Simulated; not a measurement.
Output of an unnamed-code run (abridged):

```
WARN dft: RAYON_NUM_THREADS=1 ignored (pool sized by the plan → 1); use --threads N
Pseudopotentials: kind: paw
Pseudopotential: Be, paw, valence charge 2
Pseudopotential: Nb, paw, valence charge 13
Crystal: 13 atoms, lattice volume = 109.023 Å³
Basis set: ecut = 420 eV, 2103 PW (Γ), exchange–correlation on 80×80×80 points (8 copies of the dense FFT grid, shifted against one another)
Bands: 32, of which v1, the nominal top of the filled ones, is band 19 counted from 1 (18 counted from 0)
Symmetry: 16 space group operations
Space group: I4/mmm (ITA 139), of the structure as read, at distance tolerance 4.8e-5 Å
k-points: 28 of 216
PAW frozen core: Be, regenerated for the run's functional, and the local potential with it
PAW frozen core: Nb, regenerated for the run's functional, and the local potential with it
Initial density: superposition of atomic densities (neutral atoms: chi_scale 0, normalization atom), corrected by the library's trained network
Initial wavefunctions: pseudopotential atomic-orbital guess
Eigensolver: davidson
Functional: x = pbesol(κ = 0.804, μ = 0.12345679012345678), c = pbesol(β = 0.046)
SCF iter   1: F=—  HF=-5581.584320 eV  |F-HF|=—  |Δ(HF+E_count)|=         —  Δρ=3.12e-3  dr2=9.29e-3  ethr=1.77e-3  ⟨swp⟩=7.7  Hψ=5523  notcnv=0  defer=27
all-band conjugate gradients solve this SCF's bands
preconditioner: auto → Kerker (q_TF=auto, 2.279 Å⁻¹)
SCF iter   2: F=—  HF=-5581.582052 eV  |F-HF|=—  |Δ(HF+E_count)|=   2.27e-3  Δρ=1.70e-3  dr2=2.46e-3  ethr=2.51e-5  ⟨swp⟩=1.0  Hψ=1120  notcnv=0  defer=33
SCF iter   3: F=—  HF=-5581.581326 eV  |F-HF|=—  |Δ(HF+E_count)|=   7.26e-4  Δρ=2.52e-4  dr2=7.15e-5  ethr=6.64e-6  ⟨swp⟩=2.0  Hψ=1323  notcnv=0  defer=33
SCF iter   4: F=—  HF=-5581.581165 eV  |F-HF|=—  |Δ(HF+E_count)|=   1.61e-4  Δρ=5.43e-5  dr2=4.48e-6  ethr=1.93e-7  ⟨swp⟩=1.0  Hψ=802  notcnv=0  defer=33
SCF iter   5: F=—  HF=-5581.581164 eV  |F-HF|=—  |Δ(HF+E_count)|=   1.03e-6  Δρ=8.15e-6  dr2=1.36e-7  ethr=1.21e-8  ⟨swp⟩=1.2  Hψ=825  notcnv=0  defer=33
SCF iter   6: F=-5581.581163 eV  HF=-5581.581163 eV  |F-HF|=1.67e-9  |Δ(HF+E_count)|=   2.15e-8  Δρ=1.03e-6  dr2=2.18e-9  ethr=2.70e-10  ⟨swp⟩=8.4  Hψ=3247  notcnv=0
SCF 1 converged in 6 iterations: F = -5581.581163 eV  dr2 = 2.18e-9
SCF converged after 6 iterations
Free energy (F): -5581.581163 eV
Harris-Foulkes:  -5581.581163 eV  (|F-HF|=1.67e-9)
Internal energy: -5581.493630 eV  (E = F + TS)
E sigma→0 (E₀):  -5581.537397 eV
Entropy (-TS):   -0.087534 eV (-6.733 meV/atom)
Fermi energy:    9.524567 eV
--- Per-component energies (eV) ---
  E_band       = -61.804947
  E_kinetic    = 652.577768
  E_local      = -1179.782811  (includes V_loc(G=0)·N_el)
  E_nonlocal   = 176.075614
  E_hartree    = 440.768845
  E_xc         = -413.688880
  E_vxc        = -466.789632  (∫ρ·V_xc dr)
  E_paw        = -3705.038740  (= ΣΔE_a)
  E_vpaw       = -125.422076  (= ΣTr[D̂ρ^β])
  E_aug_tail   = -0.000004  (compensation charges beyond the density's cutoff)
  E_ewald      = -1552.708506
  E_core_change = 0.303085  (= ΣΔE_core)
  E_smearing   = -0.087534  (= −TS)
  E_closure    = -0.000000  (closes the sum)
  Σ components = -5581.581163   (vs F -5581.581163, Δ=0.00e0)
--- Forces (eV/Å), atoms counted from 1 ---
  atom   1  Be     0.00000000    -0.02314825     0.00000000
  atom   2  Be     0.00000000     0.02314825     0.00000000
  atom   3  Be     0.02314825     0.00000000     0.00000000
  atom   4  Be    -0.02314825     0.00000000     0.00000000
  atom   5  Be    -0.01056014    -0.00000000     0.00000000
  atom   6  Be     0.01056014     0.00000000     0.00000000
  atom   7  Be     0.00000000    -0.01056014     0.00000000
  atom   8  Be    -0.00000000     0.01056014     0.00000000
  atom   9  Be     0.00000000     0.00000000    -0.00000000
  atom  10  Be     0.00000000    -0.00000000     0.00000000
  atom  11  Be    -0.00000000     0.00000000     0.00000000
  atom  12  Be     0.00000000    -0.00000000     0.00000000
  atom  13  Nb    -0.00000000     0.00000000     0.00000000
  max |Σ_I F_I| component: 5.20e-18 eV/Å
--- Stress (GPa, compression-positive) ---
        3.131411       0.000000       0.000000
        0.000000       3.131411       0.000000
        0.000000       0.000000       2.292284
  P = ⅓ Tr σ = 2.8517 GPa (28.517 kbar)
  The stress holds the Pulay correction. Without it, at fixed plane waves, as pw.x and ABINIT print it: P = 2.8280 GPa
--- Band table (eV; the first three rows and the last of 28) ---
  k-point 0: bands = ["-44.9445", "-21.1200", "-21.1200", "-21.0941", "-0.5482", "2.1314", "3.4543", "3.6236", "4.6337", "4.8160", "5.0987", "5.7403", "6.3289", "6.3867", "6.7792", "7.7639", "8.1438", "8.1599", "8.6558", "10.8765", "10.9380", [...]
  k-point 1: bands = ["-44.9445", "-21.1200", "-21.1200", "-21.0940", "-0.1858", "1.2453", "3.7186", "3.7579", "4.2104", "4.6106", "5.3983", "5.6421", "6.2924", "6.8454", "7.2627", "7.9824", "8.1345", "8.5247", "8.6072", "10.6782", "10.8105", [...]
  k-point 2: bands = ["-44.9445", "-21.1200", "-21.1199", "-21.0940", "0.2725", "0.5912", "3.9030", "3.9121", "4.2241", "4.3133", "4.9530", "5.5231", "7.1227", "7.2040", "7.3421", "7.8430", "8.1217", "8.5468", "8.7067", "10.4019", "10.5025", [...]
  k-point 27: bands = ["-44.9447", "-21.1204", "-21.1204", "-21.0866", "0.5646", "1.3275", "1.3802", "2.3604", "5.4064", "5.4078", "6.0446", "6.6703", "6.8767", "6.9946", "7.0033", "7.3929", "7.5878", "10.2311", "10.5726", "10.9378", "11.7942", [...]
```

The structure:

```xyz
13
Lattice="-3.6247 3.6247 2.0745 3.6247 -3.6247 2.0745 3.6247 3.6247 -2.0745" Properties=species:S:1:pos:R:3 pbc="T T T"
Be     0.0000     1.5783     2.0745
Be     3.6247     2.0464     0.0000
Be     2.0464     3.6247     0.0000
Be     1.5783     0.0000     2.0745
Be     4.6967     0.0000     0.0000
Be     2.5527     0.0000     0.0000
Be     0.0000     4.6967     0.0000
Be     0.0000     2.5527     0.0000
Be     1.8124     1.8124    -1.0372
Be     1.8124    -1.8124     1.0372
Be     1.8124     1.8124     1.0372
Be    -1.8124     1.8124     1.0372
Nb     0.0000     0.0000     0.0000
```

Q: What input produced this log?

A: Other spellings and defaults could give the same log, and not every line can be read from it. The input that was run (DFT, PBEsol, plane waves, default PAW files made with PBE):

Input for the unnamed code:
```yaml
crystal:
  lattice:
    - [-3.624716, 3.624716, 2.074476]
    - [3.624716, -3.624716, 2.074476]
    - [3.624716, 3.624716, -2.074476]
  atoms:
    - { symbol: Be, position: [0.717720, 0.500000, 0.217720] }
    - { symbol: Be, position: [0.282280, 0.500000, 0.782280] }
    - { symbol: Be, position: [0.500000, 0.282280, 0.782280] }
    - { symbol: Be, position: [0.500000, 0.717720, 0.217720] }
    - { symbol: Be, position: [0.000000, 0.647870, 0.647870] }
    - { symbol: Be, position: [0.000000, 0.352130, 0.352130] }
    - { symbol: Be, position: [0.647870, 0.000000, 0.647870] }
    - { symbol: Be, position: [0.352130, 0.000000, 0.352130] }
    - { symbol: Be, position: [0.000000, 0.000000, 0.500000] }
    - { symbol: Be, position: [0.000000, 0.500000, 0.000000] }
    - { symbol: Be, position: [0.500000, 0.500000, 0.500000] }
    - { symbol: Be, position: [0.500000, 0.000000, 0.000000] }
    - { symbol: Nb, position: [0.000000, 0.000000, 0.000000] }
basis:
  ecutwfc: 420.0
kpoints:
  mp_grid: { grid: [6, 6, 6], shift: [0.5, 0.5, 0.5] }
hamiltonian:
  xc: pbesol
  pseudopotentials: { kind: paw }
scf:
  occupations: { method: fermi_dirac, width: 0.1 }
output:
  forces: true
  eigenvalues: true
  stress: true
```

The starting cell comes from a database of computed structures (which also holds hypothetical and non-ambient phases and stackings), without a prior relaxation at this level. Its lattice was rescaled by a random factor within 2.5 % of one. Spin polarisation is off. The unnamed code's pressure includes its estimate of the finite-basis (Pulay) stress.

The unnamed code is a first-principles code.
